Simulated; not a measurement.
**Mg on Ag(111): change of the work function**

Aim: the work function of Ag(111) at several coverages of Mg (fcc site), and the dipole that each adsorbate carries.

Main program and level: unnamed code; plane-wave DFT, PBE, built-in PAW.

Most raw output is cut from this account.

## Step 1: Starting point

The cell holds 4 atoms: 4 Ag. Cell: a = 2.892 Å, b = 2.892 Å, c = 25.084 Å, α = 90.0°, β = 90.0°, γ = 60.0°. Vacuum lies along c.

## Step 2: The clean slab

The bare slab comes first, as the zero from which every change is counted. The two lowest layers are held at bulk places and the upper ones relax. The dipole correction removes the false field that a one-sided slab makes across the periodic vacuum, so each face gets a flat vacuum level of its own.

input.yaml

```yaml
crystal:
  lattice:
    - [2.8920667351, 0.0, 0.0]
    - [1.4460333675, 2.504603262, 0.0]
    - [0.0, 0.0, 25.084087803]
  atoms:
    - { symbol: Ag, position: [0.0, 0.0, 0.3587931947] }
    - { symbol: Ag, position: [0.3333333333, 0.3333333333, 0.4529310649] }
    - { symbol: Ag, position: [0.6666666667, 0.6666666667, 0.5470689351] }
    - { symbol: Ag, position: [0.0, 0.0, 0.6412068053] }
kpoints:
  mp_grid: { grid: [12, 12, 1] }
hamiltonian:
  xc: pbe
scf:
  occupations: { method: fermi_dirac, width: 0.1 }
  convergence: { dr2_threshold: 1.0e-08 }
efield:
  axis: 3
  dipole_correction: true
  ramp_position: 0.97
  ramp_width: 0.06
relax:
  f_tol: 0.02
  max_steps: 60
  constraints: [{ sites: [0, 1] }]
output:
  write_potential: true
  write_density: true
  volumetric_format: npy
```

Launch:

```console
dft run input.yaml --threads 4 --pin off --max-ram 16384MiB --backend cpu --events-out ev --progress --plain --runs-dir out
```

Run time: 12 s. Hardware: 4 threads of Intel Xeon Platinum 8259CL at 2.50GHz (Skylake/Cascade Lake), shared host; peak memory 0.61 GiB.

The steps of the relaxation:

| step | energy less that of the first step (eV) | largest force component (eV/Å) |
| --- | --- | --- |
| 1 | 0.0000 | 0.1394 |
| 2 | -0.0033 | 0.0588 |
| 3 | -0.0046 | 0.0035 |

Forces are held to the 6 operations that the run works with; a distortion that breaks them can't arise in this run.

The atoms that moved most (Å):

| atom | dx | dy | dz | length |
| --- | --- | --- | --- | --- |
| Ag4 | 0.000 | 0.000 | 0.077 | 0.077 |
| Ag3 | 0.000 | 0.000 | 0.027 | 0.027 |

Numbers from this step:

```
energy at zero smearing   : -30361.5275 eV
work function, upper face : 4.469 eV
dipole along the normal   : -8.00e-4 e·Å
```

Running mean over 2.361 Å of the planar mean; the ramp of the sawtooth is left out. Table of electron's electrostatic potential energy less the Fermi level by z:

| z (Å) | electron's electrostatic potential energy less the Fermi level (eV) |
| --- | --- |
| 3.5 | 4.45 |
| 4.0 | 4.45 |
| 4.5 | 4.45 |
| 5.0 | 4.44 |
| 5.5 | 4.43 |
| 6.0 | 4.38 |
| 6.5 | 4.19 |
| 7.0 | 3.48 |
| 7.5 | 1.20 |
| 8.0 | -2.25 |
| 8.5 | -4.95 |
| 9.0 | -5.85 |
| 9.5 | -6.00 |
| 10.0 | -6.03 |
| 10.5 | -6.04 |
| 11.0 | -6.05 |
| 11.5 | -6.03 |
| 12.0 | -5.92 |
| 12.5 | -5.85 |
| 13.0 | -5.89 |
| 13.5 | -5.99 |
| 14.0 | -5.97 |
| 14.5 | -5.78 |
| 15.0 | -5.68 |
| 15.5 | -5.78 |
| 16.0 | -5.86 |
| 16.5 | -5.38 |
| 17.0 | -3.28 |
| 17.5 | 0.148 |
| 18.0 | 2.97 |
| 18.5 | 4.08 |
| 19.0 | 4.36 |
| 19.5 | 4.44 |
| 20.0 | 4.46 |
| 20.5 | 4.47 |
| 21.0 | 4.47 |
| 21.5 | 4.47 |
| 22.0 | 4.47 |

The relaxation took 3 steps and lowered the energy by 0.0046 eV; the largest force on the free atoms ends at 0.0035 eV/Å.

The work function of the upper face is 4.47 eV.

## Step 3: Adsorbate added, k-mesh 4×4×1, coverage 0.111 ML

System of this step: Mg/Ag(111). The cell holds 37 atoms: 36 Ag and 1 Mg. Cell: a = 8.676 Å, b = 8.676 Å, c = 27.588 Å, α = 90.0°, β = 90.0°, γ = 60.0°. Vacuum lies along c.

The clean slab as it ended is repeated in the plane and the adsorbate is set on one face; the cell's size fixes the coverage, and the k-mesh shrinks with it to keep the sampling density about even. Adsorbate and upper layers relax, since the dipole depends on the height.

input.yaml

```yaml
crystal:
  lattice:
    - [8.6762002052, 1.0e-10, 0.0]
    - [4.3381001025, 7.5138097861, 0.0]
    - [0.0, 0.0, 27.5881159926]
  atoms:
    - { symbol: Ag, position: [0.0, 0.0, 0.3262274235] }
    - { symbol: Ag, position: [0.1111111111, 0.1111111111, 0.4118208944] }
    - { symbol: Ag, position: [0.2222222222, 0.2222222222, 0.4984045679] }
    - { symbol: Ag, position: [0.0, 0.0, 0.5858044552] }
    - { symbol: Ag, position: [0.0, 0.3333333333, 0.3262274235] }
    - { symbol: Ag, position: [0.1111111111, 0.4444444444, 0.4118208944] }
    - { symbol: Ag, position: [0.2222222222, 0.5555555556, 0.4984045679] }
    - { symbol: Ag, position: [0.0, 0.3333333333, 0.5858044552] }
    - { symbol: Ag, position: [0.0, 0.6666666667, 0.3262274235] }
    - { symbol: Ag, position: [0.1111111111, 0.7777777778, 0.4118208944] }
    - { symbol: Ag, position: [0.2222222222, 0.8888888889, 0.4984045679] }
    - { symbol: Ag, position: [0.0, 0.6666666667, 0.5858044552] }
    - { symbol: Ag, position: [0.3333333333, 0.0, 0.3262274235] }
    - { symbol: Ag, position: [0.4444444444, 0.1111111111, 0.4118208944] }
    - { symbol: Ag, position: [0.5555555556, 0.2222222222, 0.4984045679] }
    - { symbol: Ag, position: [0.3333333333, 0.0, 0.5858044552] }
    - { symbol: Ag, position: [0.3333333333, 0.3333333333, 0.3262274235] }
    - { symbol: Ag, position: [0.4444444444, 0.4444444444, 0.4118208944] }
    - { symbol: Ag, position: [0.5555555556, 0.5555555556, 0.4984045679] }
    - { symbol: Ag, position: [0.3333333333, 0.3333333333, 0.5858044552] }
    - { symbol: Ag, position: [0.3333333333, 0.6666666667, 0.3262274235] }
    - { symbol: Ag, position: [0.4444444444, 0.7777777778, 0.4118208944] }
    - { symbol: Ag, position: [0.5555555556, 0.8888888889, 0.4984045679] }
    - { symbol: Ag, position: [0.3333333333, 0.6666666667, 0.5858044552] }
    - { symbol: Ag, position: [0.6666666667, 0.0, 0.3262274235] }
    - { symbol: Ag, position: [0.7777777778, 0.1111111111, 0.4118208944] }
    - { symbol: Ag, position: [0.8888888889, 0.2222222222, 0.4984045679] }
    - { symbol: Ag, position: [0.6666666667, 0.0, 0.5858044552] }
    - { symbol: Ag, position: [0.6666666667, 0.3333333333, 0.3262274235] }
    - { symbol: Ag, position: [0.7777777778, 0.4444444444, 0.4118208944] }
    - { symbol: Ag, position: [0.8888888889, 0.5555555556, 0.4984045679] }
    - { symbol: Ag, position: [0.6666666667, 0.3333333333, 0.5858044552] }
    - { symbol: Ag, position: [0.6666666667, 0.6666666667, 0.3262274235] }
    - { symbol: Ag, position: [0.7777777778, 0.7777777778, 0.4118208944] }
    - { symbol: Ag, position: [0.8888888889, 0.8888888889, 0.4984045679] }
    - { symbol: Ag, position: [0.6666666667, 0.6666666667, 0.5858044552] }
    - { symbol: Mg, position: [0.1111111111, 0.1111111111, 0.6737725765] }
kpoints:
  mp_grid: { grid: [4, 4, 1] }
hamiltonian:
  xc: pbe
scf:
  occupations: { method: fermi_dirac, width: 0.1 }
  convergence: { dr2_threshold: 1.0e-08 }
efield:
  axis: 3
  dipole_correction: true
  ramp_position: 0.97
  ramp_width: 0.06
relax:
  f_tol: 0.02
  max_steps: 60
  constraints:
    - { sites: [0, 1, 4, 5, 8, 9, 12, 13, 16, 17, 20, 21, 24, 25, 28, 29, 32, 33] }
output:
  write_potential: true
  write_density: true
  volumetric_format: npy
```

Elapsed: 9.2 min, on 4 threads; peak memory 12 GiB.

Step by step:

| step | energy less that of the first step (eV) | largest force component (eV/Å) |
| --- | --- | --- |
| 1 | 0.0000 | 0.5668 |
| 2 | -0.0570 | 0.3993 |
| 3 | -0.0797 | 0.2394 |
| 4 | -0.0900 | 0.0088 |

The run keeps the 6 symmetry operations that it works with, so distortions that break them were not tested.

The atoms that moved most (Å):

| atom | dx | dy | dz | length |
| --- | --- | --- | --- | --- |
| Mg37 | 0.000 | 0.000 | -0.281 | 0.281 |
| Ag20 | -0.002 | -0.001 | 0.028 | 0.028 |
| Ag24 | 0.000 | 0.002 | 0.028 | 0.028 |
| Ag32 | 0.002 | -0.001 | 0.028 | 0.028 |
| Ag8 | 0.000 | 0.025 | -0.008 | 0.027 |
| Ag4 | -0.022 | -0.013 | -0.008 | 0.027 |
| Ag16 | 0.022 | -0.013 | -0.008 | 0.027 |
| Ag15 | 0.000 | 0.003 | 0.014 | 0.014 |

Final coordinates:

```xyz
37
Lattice="8.6762 0.0000 0.0000 4.3381 7.5138 0.0000 0.0000 0.0000 27.5881" Properties=species:S:1:pos:R:3
Ag    0.0000    0.0000    9.0000
Ag    1.4460    0.8349   11.3614
Ag    2.8915    1.6694   13.7451
Ag   -0.0221   -0.0127   16.1530
Ag    1.4460    2.5046    9.0000
Ag    2.8921    3.3395   11.3614
Ag    4.3409    4.1727   13.7638
Ag    1.4460    2.5301   16.1530
Ag    2.8921    5.0092    9.0000
Ag    4.3381    5.8441   11.3614
Ag    5.7841    6.6796   13.7451
Ag    2.8898    5.0105   16.1600
Ag    2.8921    0.0000    9.0000
Ag    4.3381    0.8349   11.3614
Ag    5.7841    1.6730   13.7638
Ag    2.9141   -0.0127   16.1530
Ag    4.3381    2.5046    9.0000
Ag    5.7841    3.3395   11.3614
Ag    7.2274    4.1727   13.7638
Ag    4.3363    2.5035   16.1895
Ag    5.7841    5.0092    9.0000
Ag    7.2302    5.8441   11.3614
Ag    8.6755    6.6793   13.7455
Ag    5.7841    5.0113   16.1895
Ag    5.7841    0.0000    9.0000
Ag    7.2302    0.8349   11.3614
Ag    8.6768    1.6694   13.7451
Ag    5.7841   -0.0026   16.1600
Ag    7.2302    2.5046    9.0000
Ag    8.6762    3.3395   11.3614
Ag   10.1222    4.1736   13.7455
Ag    7.2320    2.5035   16.1895
Ag    8.6762    5.0092    9.0000
Ag   10.1222    5.8441   11.3614
Ag   11.5689    6.6793   13.7455
Ag    8.6785    5.0105   16.1600
Mg    1.4460    0.8349   18.3071
```

This step gave:

- energy at zero smearing: -275177.2084 eV
- work function, upper face: 3.594 eV
- work function, lower face: 4.466 eV
- dipole along the normal: 0.3141 e·Å
- step between the vacuum levels: -0.8718 eV

Running mean over 2.361 Å of the planar mean; the ramp of the sawtooth is left out. Table of electron's electrostatic potential energy less the Fermi level by z:

| z (Å) | electron's electrostatic potential energy less the Fermi level (eV) |
| --- | --- |
| 4 | 4.47 |
| 5 | 4.46 |
| 6 | 4.39 |
| 7 | 3.49 |
| 8 | -2.25 |
| 9 | -5.86 |
| 10 | -6.04 |
| 11 | -6.06 |
| 12 | -5.92 |
| 13 | -5.88 |
| 14 | -5.96 |
| 15 | -5.67 |
| 16 | -5.94 |
| 17 | -3.87 |
| 18 | 1.53 |
| 19 | 2.70 |
| 20 | 3.37 |
| 21 | 3.56 |
| 22 | 3.59 |
| 23 | 3.59 |
| 24 | 3.59 |

The relaxation took 4 steps and lowered the energy by 0.090 eV; the largest force on the free atoms ends at 0.0088 eV/Å.

The covered face has 3.59 eV, -0.88 eV against the clean one; the bare back face has moved by +0.02 eV, a measure of how thin the slab is.

## Step 4: The covered slab, k-mesh 6×6×1, coverage 0.25 ML

System of this step: Mg/Ag(111). The cell holds 17 atoms: 16 Ag and 1 Mg. Its edges and angles: a = 5.784 Å, b = 5.784 Å, c = 27.588 Å, α = 90.0°, β = 90.0°, γ = 60.0°. Vacuum lies along c.

Another coverage, to see how the dipoles act on each other as their distance changes.

input.yaml

```yaml
crystal:
  lattice:
    - [5.7841334702, 1.0e-10, 0.0]
    - [2.892066735, 5.0092065241, 0.0]
    - [0.0, 0.0, 27.5881159926]
  atoms:
    - { symbol: Ag, position: [0.0, 0.0, 0.3262274235] }
    - { symbol: Ag, position: [0.1666666667, 0.1666666667, 0.4118208944] }
    - { symbol: Ag, position: [0.3333333333, 0.3333333333, 0.4984045679] }
    - { symbol: Ag, position: [0.0, 0.0, 0.5858044552] }
    - { symbol: Ag, position: [0.0, 0.5, 0.3262274235] }
    - { symbol: Ag, position: [0.1666666667, 0.6666666667, 0.4118208944] }
    - { symbol: Ag, position: [0.3333333333, 0.8333333333, 0.4984045679] }
    - { symbol: Ag, position: [0.0, 0.5, 0.5858044552] }
    - { symbol: Ag, position: [0.5, 0.0, 0.3262274235] }
    - { symbol: Ag, position: [0.6666666667, 0.1666666667, 0.4118208944] }
    - { symbol: Ag, position: [0.8333333333, 0.3333333333, 0.4984045679] }
    - { symbol: Ag, position: [0.5, 0.0, 0.5858044552] }
    - { symbol: Ag, position: [0.5, 0.5, 0.3262274235] }
    - { symbol: Ag, position: [0.6666666667, 0.6666666667, 0.4118208944] }
    - { symbol: Ag, position: [0.8333333333, 0.8333333333, 0.4984045679] }
    - { symbol: Ag, position: [0.5, 0.5, 0.5858044552] }
    - { symbol: Mg, position: [0.1666666667, 0.1666666667, 0.6737725765] }
kpoints:
  mp_grid: { grid: [6, 6, 1] }
hamiltonian:
  xc: pbe
scf:
  occupations: { method: fermi_dirac, width: 0.1 }
  convergence: { dr2_threshold: 1.0e-08 }
efield:
  axis: 3
  dipole_correction: true
  ramp_position: 0.97
  ramp_width: 0.06
relax:
  f_tol: 0.02
  max_steps: 60
  constraints: [{ sites: [0, 1, 4, 5, 8, 9, 12, 13] }]
output:
  dos: { projected: true, e_range: [-8, 4] }
  write_potential: true
  write_density: true
  volumetric_format: npy
  elf: true
```

The job ended after 2.5 min (4 threads; peak memory 3.5 GiB).

The steps of the relaxation:

| step | energy less that of the first step (eV) | largest force component (eV/Å) |
| --- | --- | --- |
| 1 | 0.0000 | 0.5661 |
| 2 | -0.0590 | 0.4063 |
| 3 | -0.0813 | 0.2586 |
| 4 | -0.0946 | 0.0258 |
| 5 | -0.0948 | 0.0029 |

The run keeps the 6 symmetry operations that it works with, so distortions that break them were not tested.

The atoms that moved most (Å):

| atom | dx | dy | dz | length |
| --- | --- | --- | --- | --- |
| Mg17 | 0.000 | 0.000 | -0.283 | 0.283 |
| Ag16 | 0.000 | 0.000 | 0.099 | 0.099 |
| Ag4 | -0.016 | -0.009 | -0.008 | 0.020 |
| Ag12 | 0.016 | -0.009 | -0.008 | 0.020 |
| Ag8 | 0.000 | 0.018 | -0.008 | 0.020 |
| Ag15 | 0.000 | 0.000 | -0.007 | 0.007 |
| Ag11 | -0.003 | 0.002 | 0.006 | 0.007 |
| Ag7 | 0.000 | -0.003 | 0.006 | 0.007 |

Final coordinates:

```xyz
17
Lattice="5.7841 0.0000 0.0000 2.8921 5.0092 0.0000 0.0000 0.0000 27.5881" Properties=species:S:1:pos:R:3
Ag    0.0000    0.0000    9.0000
Ag    1.4460    0.8349   11.3614
Ag    2.8949    1.6714   13.7558
Ag   -0.0157   -0.0091   16.1535
Ag    1.4460    2.5046    9.0000
Ag    2.8921    3.3395   11.3614
Ag    4.3381    4.1710   13.7558
Ag    1.4460    2.5227   16.1535
Ag    2.8921    0.0000    9.0000
Ag    4.3381    0.8349   11.3614
Ag    5.7813    1.6714   13.7558
Ag    2.9078   -0.0091   16.1535
Ag    4.3381    2.5046    9.0000
Ag    5.7841    3.3395   11.3614
Ag    7.2302    4.1743   13.7430
Ag    4.3381    2.5046   16.2607
Mg    1.4460    0.8349   18.3050
```

This step gave:

- energy at zero smearing: -123369.5565 eV
- work function, upper face: 3.163 eV
- work function, lower face: 4.469 eV
- dipole along the normal: 0.2090 e·Å
- step between the vacuum levels: -1.305 eV

The density of states has structure finer than the step of the table below, so its rows give means over 0.5 eV, whole bins alone (the curve runs from -8 to 1.98 eV). Peaks (eV: height): -4.75: 82.0, -4.63: 87.5, -4.54: 83.8, -3.88: 77.3, -3.52: 64.4, -3.07: 78.2, -2.98: 85.9.

Density of states against energy, zero at the Fermi level; means over each step:

| energy (eV) | density of states (states/eV a cell) |
| --- | --- |
| -7.5 | 0.123 |
| -7.0 | 1.20 |
| -6.5 | 2.53 |
| -6.0 | 31.6 |
| -5.5 | 45.1 |
| -5.0 | 40.3 |
| -4.5 | 59.0 |
| -4.0 | 51.5 |
| -3.5 | 51.3 |
| -3.0 | 43.9 |
| -2.5 | 3.11 |
| -2.0 | 5.37 |
| -1.5 | 3.50 |
| -1.0 | 4.26 |
| -0.5 | 4.78 |
| 0.0 | 5.27 |
| 0.5 | 6.74 |
| 1.0 | 4.27 |
| 1.5 | 7.13 |

Projected DOS per atom over height of the atomic layer and energy from the Fermi level. Layers: Ag4 Ag4 Ag4 Ag4 Mg from below.

Values in states/eV, 22 rows by 5 columns, each cell a mean:
```
0.19 0.16 0.15 0.11 0.03
0.17 0.23 0.24 0.17 0.19
0.11 0.11 0.11 0.10 0.24
0.32 0.27 0.22 0.33 0.46
0.24 0.17 0.22 0.22 0.28
0.21 0.24 0.24 0.21 0.53
0.30 0.20 0.21 0.30 0.38
0.23 0.19 0.16 0.21 0.41
0.20 0.25 0.28 0.21 0.43
0.20 0.16 0.18 0.21 0.23
1.34 1.47 1.47 0.64 0.19
3.67 3.64 3.52 2.68 0.13
4.05 2.54 3.33 3.70 0.10
3.79 2.34 2.55 3.90 0.15
3.65 3.91 3.55 3.97 0.13
2.06 2.11 2.41 2.70 0.12
2.76 3.18 2.79 3.16 0.07
1.25 3.08 2.69 1.81 0.06
0.11 0.31 0.26 0.26 0.03
0.03 0.12 0.11 0.04 0.00
0.01 0.05 0.05 0.02 0.00
0.00 0.00 0.00 0.00 0.00
```
Columns: height of the atomic layer (Å) from 9 to 18.3 (not evenly spaced); rows upwards: energy from the Fermi level (eV) from -7.96 to 1.95.

Electrostatic potential energy in the ca plane at fractional y = 0.167, with atoms of Ag and Mg within 0.2 Å of it. With pseudopotentials it is smooth inside the atoms' cores, unlike the true potential.

Ten even steps from '0' (-32 eV) to '9' (7 eV), each cell a mean:
```
57999889998645789754689988899999999999999999
57999889998645789754689999999999999999999999
78987546899877899877799999999999999999999999
89973002589988999998999999999999999999999999
99961000489999999999999999999999999999999999
99962000489999999999999999999999999999999999
88985224799888999988899999999999999999999999
68998778998756799865689999999999999999999999
57999989998644789754589999999999999999999999
68998778998756799865688887889999999999999999
88985224799888999988888743578999999999999999
99962000489999999999997400058999999999999999
99961000489999999999997300058999999999999999
89973002589989999998998510268999999999999999
78987546899877899877788866788999999999999999
```
Columns run along c (16.0 Å, from fractional 0.34 to 0.92 of the cell; values clipped at the 3rd and 97th percentile), rows up along a (5.8 Å). Atoms in or near the plane, at fractional coordinates: Ag at (0.41, 0.17), Ag at (0.41, 0.67), Mg at (0.66, 0.17).

Valence density in the ca plane at fractional y = 0.167, with atoms of Ag and Mg within 0.2 Å of it. It is the smooth field of the valence electrons, not physical close to the nuclei.

Values in e/Å³, 8 rows by 16 columns, each cell a mean:
```
 1  0  0  0  1  0  1  1  0  0  0  0  0  0  0  0
 0  1  3  0  0  0  0  0  0  0  0  0  0  0  0  0
 0  4 12  0  0  0  0  0  0  0  0  0  0  0  0  0
 0  1  3  0  0  0  0  0  0  0  0  0  0  0  0  0
 1  0  0  0  1  0  1  1  0  0  0  0  0  0  0  0
 0  1  3  0  0  0  0  0  0  1  0  0  0  0  0  0
 0  4 12  0  0  0  0  0  3 12  0  0  0  0  0  0
 0  1  3  0  0  0  0  0  0  1  0  0  0  0  0  0
```
Columns run along c (16.0 Å, from fractional 0.34 to 0.92 of the cell), rows up along a (5.8 Å). Atoms in or near the plane, at fractional coordinates: Ag at (0.41, 0.17), Ag at (0.41, 0.67), Mg at (0.66, 0.17).

ELF in the ca plane at fractional y = 0.167, with atoms of Ag and Mg within 0.2 Å of it. It is the smooth field of the valence electrons, not physical close to the nuclei.

Ten even steps from '0' (0.00) to '9' (0.97), each cell a mean:
```
32111111111233211233322333478987642000000000
32111111111233211233322334567654210000000000
21112332111222111122211222333211000000000000
11124565311111111111111111100000000000000000
22125786322211111112211110000000000000000000
11124675311111111111111110000000000000000000
21113454211121111122211111111100000000000000
22111222111232211223222233455432100000000000
32111111111233211233322344578876421000000000
22111222111232211123222211258998753100000000
11113454211122111112222112116999874200000000
11124675311111111111231133413999985310000000
21125786321111111112231232412899986310000000
11124565311111111111222134304999975310000000
21112332111222111122223101027999864100000000
```
Columns run along c (16.0 Å, from fractional 0.34 to 0.92 of the cell), rows up along a (5.8 Å). Atoms in or near the plane, at fractional coordinates: Ag at (0.41, 0.17), Ag at (0.41, 0.67), Mg at (0.66, 0.17).

The relaxation took 5 steps and lowered the energy by 0.095 eV; the largest force on the free atoms ends at 0.0029 eV/Å.

By hand: a sheet of dipoles makes a step −p/(ε₀A) in the electron's potential. With e/ε₀ = 180.95 V·Å, p = 0.2090 e·Å and A = 28.97 Å², that is −180.95 × (0.2090) / 28.97 = -1.305 eV, and the two vacuum levels of the run differ by -1.305 eV.

The covered face has 3.16 eV, -1.31 eV against the clean one; the bare back face has moved by +0.02 eV, a measure of how thin the slab is.

(Part 1 of 2 ends here.)

[Logs are printed without paths, hosts, clocks, repeated set-up lines and the standing remarks that a program may print on its own settings, such as how far it seeks lower states.]

[Hosts, paths, dates, database ids (printed as entryN), source tags and the programs' standing remarks are cut or masked in the printed files.]

[Maps of the electrostatic potential energy from the program leave out the sawtooth potential of an applied field or a dipole correction, so their vacuum need not be flat; planar profiles and work functions include it.]

[The density of states shown here was stored with 400 of the rows of the run's finer table, so its peaks can read low, often by over a quarter, or be missed, and its means over a window can be off by a tenth or more.]
